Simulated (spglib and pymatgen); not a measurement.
```cif
data_Na4O18Te8
_chemical_formula_sum 'Na4 Te8 O18'
_space_group_name_H-M_alt 'P-1'
_space_group_IT_number 2
_space_group_name_Hall '-P 1'
_cell_length_a 6.87874
_cell_length_b 7.35730
_cell_length_c 10.48453
_cell_angle_alpha 110.210
_cell_angle_beta 90.306
_cell_angle_gamma 110.395
loop_
_atom_site_label
_atom_site_type_symbol
_atom_site_symmetry_multiplicity
_atom_site_Wyckoff_symbol
_atom_site_fract_x
_atom_site_fract_y
_atom_site_fract_z
_atom_site_occupancy
Na1 Na 2 i 0.02110 0.82180 0.36450 1
Na2 Na 2 i 0.47690 0.22080 0.48820 1
Te1 Te 2 i 0.02610 0.32780 0.33140 1
Te2 Te 2 i 0.48330 0.79590 0.19610 1
Te3 Te 2 i 0.54010 0.36440 0.21330 1
Te4 Te 2 i 0.01200 0.28420 0.98920 1
O1 O 2 i 0.96530 0.15940 0.13960 1
O2 O 2 i 0.96010 0.12350 0.40250 1
O3 O 2 i 0.28490 0.86070 0.09340 1
O4 O 2 i 0.33750 0.33160 0.33420 1
O5 O 2 i 0.05920 0.49660 0.88400 1
O6 O 2 i 0.63480 0.14070 0.64610 1
O7 O 2 i 0.33290 0.49950 0.11220 1
O8 O 2 i 0.33830 0.34250 0.70100 1
O9 O 2 i 0.71280 0.31140 0.33180 1
```

Question: Treat the ions as point charges Na +1, Te +4, O -2: what are the Madelung potentials and the lattice sum per formula unit?

Answer: Ewald energy -533.59 eV per Na2Te4O9 (-51483 kJ/mol). Potentials: Na (2i at 0.021, 0.822, 0.365) -18.48 V, Na (2i at 0.477, 0.221, 0.488) -19.69 V, Te (2i at 0.026, 0.328, 0.331) -40.69 V, Te (2i at 0.483, 0.796, 0.196) -38.18 V, Te (2i at 0.540, 0.364, 0.213) -38.27 V, Te (2i at 0.012, 0.284, 0.989) -37.14 V, O (2i at 0.965, 0.159, 0.140) 26.35 V, O (2i at 0.960, 0.124, 0.402) 16.83 V, O (2i at 0.285, 0.861, 0.093) 26.75 V, O (2i at 0.338, 0.332, 0.334) 21.04 V, O (2i at 0.059, 0.497, 0.884) 25.59 V, O (2i at 0.635, 0.141, 0.646) 17.67 V, O (2i at 0.333, 0.500, 0.112) 27.98 V, O (2i at 0.338, 0.343, 0.701) 21.05 V, O (2i at 0.713, 0.311, 0.332) 22.66 V (zero of potential: the cell average). This is the point-charge term alone, without repulsion, polarisation or covalency.

Structure: Materials Project mp-28904, relaxed with DFT. Worked out with spglib and pymatgen to 0.01 Å.
